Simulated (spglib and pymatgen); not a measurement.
## LaPrAl$_{4}$: one structure

```
CELL_PARAMETERS angstrom
      0.00000     4.04967     4.04967
      4.04967     0.00000     4.04967
      4.04967     4.04967     0.00000
ATOMIC_POSITIONS crystal
  La 0.75000 0.75000 0.75000
  Pr 0.00000 0.00000 0.00000
  Al 0.37515 0.37515 0.37515
  Al 0.87455 0.37515 0.37515
  Al 0.37515 0.87455 0.37515
  Al 0.37515 0.37515 0.87455
```

**Question.** Convert this structure to an XYZ file.

**Answer.** 
```xyz
6
Lattice="0.0000 4.0497 4.0497 4.0497 0.0000 4.0497 4.0497 4.0497 0.0000" Properties=species:S:1:pos:R:3 pbc="T T T"
La     6.0745     6.0745     6.0745
Pr     0.0000     0.0000     0.0000
Al     3.0385     3.0385     3.0385
Al     3.0385     5.0609     5.0609
Al     5.0609     3.0385     5.0609
Al     5.0609     5.0609     3.0385
```

Coordinates from mp-1222762 of the Materials Project (computed, not measured). Worked out with spglib and pymatgen to 0.01 Å.
